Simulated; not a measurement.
```cif
data_GeSe2
_chemical_formula_sum 'Ge1 Se2'
_space_group_name_H-M_alt 'P-3m1'
_space_group_IT_number 164
_space_group_name_Hall '-P 3 2"'
_cell_length_a 3.63029
_cell_length_b 3.63029
_cell_length_c 6.88152
_cell_angle_alpha 90.000
_cell_angle_beta 90.000
_cell_angle_gamma 120.000
loop_
_atom_site_label
_atom_site_type_symbol
_atom_site_symmetry_multiplicity
_atom_site_Wyckoff_symbol
_atom_site_fract_x
_atom_site_fract_y
_atom_site_fract_z
_atom_site_occupancy
Ge1 Ge 1 a 0.00000 0.00000 0.00000 1
Se1 Se 2 d 0.33333 0.66667 0.22041 1
```

Task: Decompose the zone-centre vibrations into irreducible representations and say which are IR or Raman active.

Result: Point group -3m, 3 atoms in the primitive cell, 9 modes. Γ = A1g + Eg + 2A2u + 2Eu. Acoustic: A2u + Eu. IR active: A2u + Eu. Raman active: A1g + Eg. Silent: none. (Labels as in phonopy's character tables, standard setting.)

Task: Can this crystal be polar, piezoelectric or chiral, and how many independent tensor components has it?

Result: 
```
Quantity                                                                                              Result
------------------------  ----------------------------------------------------------------------------------
Point group                                                                                              -3m
Centre of inversion                                                                                      yes
Chiral (Sohncke) group                                                                                    no
Spontaneous polarisation                                                                           forbidden
Dielectric tensor                                                      2 independent; non-zero ε11, ε22, ε33
Piezoelectric tensor                                                                                all zero
Elastic tensor            6 independent; non-zero C11, C12, C13, C14, C22, C23, C24, C33, C44, C55, C56, C66
```

(Cartesian frame: a along x, b in the xy plane; Voigt indices.)

Relaxed structure: PBE, not spin-polarised, no dispersion term. These elements were put into this structure type; it need not be a real phase. (spglib and pymatgen; tolerance 0.01 Å.)
